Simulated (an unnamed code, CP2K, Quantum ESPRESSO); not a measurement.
## Code comparison for La2O3 (P1, 5 atoms in the cell)

Self-consistent single point.

```xyz
5
Lattice="6.3703 0.0000 0.0000 -3.1851 5.5168 0.0000 0.0000 0.0000 3.2899" Properties=species:S:1:pos:R:3 pbc="T T T"
La     0.0170     3.6972     1.6622
La     3.1851     1.7952     1.6450
O      1.5888     2.7305     0.0016
O      3.2153     0.0246    -0.0188
O     -1.6359     2.7862    -0.0001
```

Shared settings, as the unnamed code writes them: kpoints.mp_grid.grid = 4 4 6; scf.occupations.method = fermi_dirac; scf.occupations.width = 0.05 eV. Potentials and cutoffs stand in the table.

```json
[
 {"code": "unnamed code", "model": "LDA (PW92), PAW files made with PBE", "pressure (GPa)": "-5.38", "largest force (eV/Å)": "0.755", "gap on the mesh (eV)": "1.497", "cutoff": "default"},
 {"code": "Quantum ESPRESSO", "model": "LDA (PZ), GBRV 1.5 ultrasoft (LDA) pseudopotentials", "pressure (GPa)": "-4.84", "largest force (eV/Å)": "0.764", "gap on the mesh (eV)": "1.495", "cutoff": "40 Ry"},
 {"code": "CP2K", "model": "LDA (Pade form), GPW, DZVP-MOLOPT-SR-GTH basis, GTH-PADE potentials (GTH_POTENTIALS)", "pressure (GPa)": "-3.99", "largest force (eV/Å)": "0.794", "gap on the mesh (eV)": "1.390", "cutoff": "grid 500 Ry"}
]
```

Size of the force on each atom (eV/Å): Sizes of forces hide their directions.

```csv
code,La1,La2,O3,O4,O5
unnamed code,0.566,0.755,0.285,0.387,0.371
Quantum ESPRESSO,0.570,0.764,0.285,0.397,0.375
CP2K,0.589,0.794,0.290,0.419,0.385
```

Gaps are read on the mesh.

The spread over the programs that give each value: pressure within 1.39 GPa; largest force within 0.039 eV/Å; gap on the mesh within 0.107 eV.

CP2K uses small atom-centred bases, whose incompleteness enters pressures, forces and empty levels differently from a plane-wave cutoff. The unnamed code's pressure is given at a fixed set of plane waves, as the other plane-wave codes print theirs; with its correction for the finite basis it is -5.11 GPa (the shift of 0.27 GPa shows how far the cutoff is from converged). The same LDA comes in different parametrisations, which differ slightly. In the pressure, CP2K (by 1.12) lies more than 1 GPa from the median of the plane-wave programs.

The starting cell comes from a database of computed structures (which also holds hypothetical and non-ambient phases and stackings), without a prior relaxation at this level. Its atoms were displaced at random from the sites of space group no. 150.

Keys are those of the unnamed code.
